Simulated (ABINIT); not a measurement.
# Input and output of a self-consistent single point for In (I4/mmm, 1 atom in the cell) (ABINIT)

Method of the run: PBE, norm-conserving pseudopotentials (PseudoDojo nc-sr-05 PBE standard) (plane waves; ABINIT).

Input:

```
# In, PseudoDojo nc-sr-05 PBE standard
pp_dirpath "./"
pseudos "In.upf"
acell 6.4015205101 6.4015205101 6.4015205101
rprim
        -0.4811384049    0.4811384049    0.7328108014
         0.4811384049   -0.4811384049    0.7328108014
         0.4811384049    0.4811384049   -0.7328108014
natom 1
ntypat 1
znucl 49
typat 1
xred    0.0000000000    0.0000000000    0.0000000000
ecut 35 Ha
occopt 3
tsmear 0.1 eV
nband 12
kptopt 1
ngkpt 7 7 7
nshiftk 1
shiftk 0 0 0
nstep 50
tolvrs 1.0e-12
prtwf 0
prtden 0
enunit 2
```

The program printed (abridged):

```
 Symmetries : space group I4/m m m (#139); Bravais tI (body-center tetrag.)

 -outvars: echo values of preprocessed input variables --------
            acell      6.4015205101E+00  6.4015205101E+00  6.4015205101E+00 Bohr
             ecut      3.50000000E+01 Hartree
           enunit           2
              ixc     -101130
         kptrlatt        7    0    0      0    7    0      0    0    7
          kptrlen      4.31202431E+01
            natom           1
            nband          12
            ngfft          36      36      36
             nkpt          40
            nstep          50
             nsym          16
           ntypat           1
           occopt           3
            rprim     -4.8113840490E-01  4.8113840490E-01  7.3281080140E-01
                       4.8113840490E-01 -4.8113840490E-01  7.3281080140E-01
                       4.8113840490E-01  4.8113840490E-01 -7.3281080140E-01
          spgroup         139
           tolvrs      1.00000000E-12
           tsmear      3.67493254E-03 Hartree
            typat      1
            znucl       49.00000

== DATASET  1 ==================================================================

 Real(R)+Recip(G) space primitive vectors, cartesian coordinates (Bohr,Bohr^-1):
 R(1)= -3.0800174  3.0800174  4.6911034  G(1)=  0.0000000  0.1623367  0.1065847
 R(2)=  3.0800174 -3.0800174  4.6911034  G(2)=  0.1623367  0.0000000  0.1065847
 R(3)=  3.0800174  3.0800174 -4.6911034  G(3)=  0.1623367  0.1623367  0.0000000
 Unit cell volume ucvol=  1.7800874E+02 bohr^3
 Angles (23,13,12)=  1.22480441E+02  1.22480441E+02  8.57548921E+01 degrees

 getcut: wavevector=  0.0000  0.0000  0.0000  ngfft=  36  36  36
         ecut(hartree)=     35.000   => boxcut(ratio)=   2.11310

12 -101130 2 -1 1964                          pspcod,pspxc,lmax,lloc,mmax
     nproj     2     2     2

   3.29247766E+02                                ecore*ucvol(ha*bohr**3)

_setup2: Arith. and geom. avg. npw (full set) are    1760.813    1760.800

--- !BeginCycle
solver: {iscf: 7, nstep: 50, nline: 4, wfoptalg: 0, }
tolerances: {tolvrs: 1.00E-12, }
...

     iter   Etot(hartree)      deltaE(h)  residm     vres2
 ETOT  1  -66.333578113714    -6.633E+01 7.951E-01 2.456E+00
 ETOT  2  -66.452073239105    -1.185E-01 2.060E-02 6.806E-01
 ETOT  3  -66.452131179275    -5.794E-05 3.253E-03 1.265E-01
 ETOT  4  -66.452157666665    -2.649E-05 1.425E-03 1.412E-02
 ETOT  5  -66.452159620204    -1.954E-06 1.070E-03 9.697E-05
 ETOT  6  -66.452159629808    -9.604E-09 1.767E-03 7.410E-06
 ETOT  7  -66.452159630942    -1.134E-09 1.254E-03 3.973E-08
 ETOT  8  -66.452159630950    -7.617E-12 1.296E-03 9.638E-10
 ETOT  9  -66.452159630950    -1.705E-13 1.027E-03 3.395E-12
 ETOT 10  -66.452159630950    -1.279E-13 6.917E-04 2.006E-14

 At SCF step   10       vres2   =  2.01E-14 < tolvrs=  1.00E-12 =>converged.

 Cartesian components of stress tensor (hartree/bohr^3)
  sigma(1 1)= -3.48250840E-05  sigma(3 2)=  0.00000000E+00
  sigma(2 2)= -3.48250840E-05  sigma(3 1)=  0.00000000E+00
  sigma(3 3)= -5.37196454E-05  sigma(2 1)=  0.00000000E+00

 ----iterations are completed or convergence reached----

 reduced coordinates (array xred) for    1 atoms
       0.000000000000      0.000000000000      0.000000000000
 cartesian forces (eV/Angstrom) at end:
    1     -0.00000000000000    -0.00000000000000    -0.00000000000000
 frms,max,avg= 0.0000000E+00 0.0000000E+00   0.000E+00  0.000E+00  0.000E+00 e/A
 length scales=  6.401520510100  6.401520510100  6.401520510100 bohr
              =  3.387538754266  3.387538754266  3.387538754266 angstroms
 Fermi (or HOMO) energy (hartree) =   0.23564   Average Vxc (hartree)=  -0.38672
 Eigenvalues (hartree) for nkpt=  40  k points:
 kpt#   1, nband= 12, wtk=  0.00292, kpt=  0.0000  0.0000  0.0000 (reduced coord)
  -0.30095   -0.29688   -0.29688   -0.29397   -0.29053   -0.10814    0.62560    0.62560
   0.63159    0.67391    0.75049    0.75535
      occupation numbers for kpt#   1
   2.00000    2.00000    2.00000    2.00000    2.00000    2.00000    0.00000    0.00000
   0.00000    0.00000    0.00000    0.00000
 prteigrs : prtvol=0 or 1, do not print more k-points.

 Fermi (or HOMO) energy (eV) =   6.41204   Average Vxc (eV)= -10.52312
 Eigenvalues (   eV  ) for nkpt=  40  k points:
 kpt#   1, nband= 12, wtk=  0.00292, kpt=  0.0000  0.0000  0.0000 (reduced coord)
  -8.18916   -8.07843   -8.07843   -7.99924   -7.90559   -2.94264   17.02332   17.02332
  17.18639   18.33815   20.42186   20.55415
 prteigrs : prtvol=0 or 1, do not print more k-points.

--- !EnergyTerms
comment             : Components of total free energy in Hartree
kinetic             :  4.18200036010920E+01
hartree             :  1.38120132308989E+01
xc                  : -2.00357348967482E+01
Ewald energy        : -4.33804758060116E+01
psp_core            :  1.84961573554961E+00
local_psp           : -4.57203200336241E+01
non_local_psp       : -1.47966141918245E+01
internal            : -6.64515123606679E+01
'-kT*entropy'       : -6.47270282259921E-04
total_energy        : -6.64521596309502E+01
total_energy_eV     : -1.80825522404378E+03
band_energy         : -2.64097110496823E+00
...

-Cartesian components of stress tensor (GPa)         [Pressure=  1.2099E+00 GPa]
- sigma(1 1)= -1.02458917E+00  sigma(3 2)=  0.00000000E+00
- sigma(2 2)= -1.02458917E+00  sigma(3 1)=  0.00000000E+00
- sigma(3 3)= -1.58048627E+00  sigma(2 1)=  0.00000000E+00

 Calculation completed.
```

The run converged in 10 iterations.

The starting cell has typed, rounded lattice constants, without a prior relaxation at this level. Its lattice was rescaled by up to half a per cent.

Cost on one core of a shared machine: roughly 50 s.
